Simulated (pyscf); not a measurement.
Structures and frequencies: ωB97X-D3(BJ)/def2-SVP in PySCF. Correlated levels are frozen-core, on RHF or UHF. ΔMP2 is the change of the MP2 total energy from the triple- to the quadruple-zeta basis.

Q: For `[FH]` + `[C]#[C][F]` [doublet] → `[F][C]#[C][F]` + `[H]` [doublet], an atom transfer (doublet surface; F–H broken, C–F formed), PBE/def2-TZVP gives ΔE‡ = 1.56 eV and ΔE = +0.28 eV (zero: the separated reactants). In which direction and how far do PBE0-D3(BJ)/def2-TZVP, ωB97M-D3(BJ)/def2-TZVP, CCSD(T)/def2-TZVPP + ΔMP2(QZVPP) move these?

A: PBE0-D3(BJ): ΔE‡ = 1.91 eV, ΔE = +0.28 eV; ωB97M-D3(BJ): ΔE‡ = 2.17 eV, ΔE = +0.45 eV; CCSD(T): ΔE‡ = 2.37 eV, ΔE = +0.59 eV. PBE's barrier lies under all of them, by 0.35 to 0.81 eV. Its reaction energy matches one of them and lies within 0.31 eV of the others. Low barriers are usual for a GGA, whose delocalisation error favours stretched bonds. On the reactant side the descent ends in a complex (not fully relaxed), 0.18 eV under the separated species and 2.41 eV under the saddle at ωB97X-D3(BJ)/def2-TZVP. At ωB97X-D3(BJ) the barrier from the zero used here is 2.23 eV. One saddle was located; it need not be the lowest between these sides. The angle at the transferred F is 156°. The CCSD(T) − MP2 part came from the unnamed code, without density fitting, on the same reference. A UHF reference is spin-contaminated (<S²> up to 1.01), which harms MP2 most.
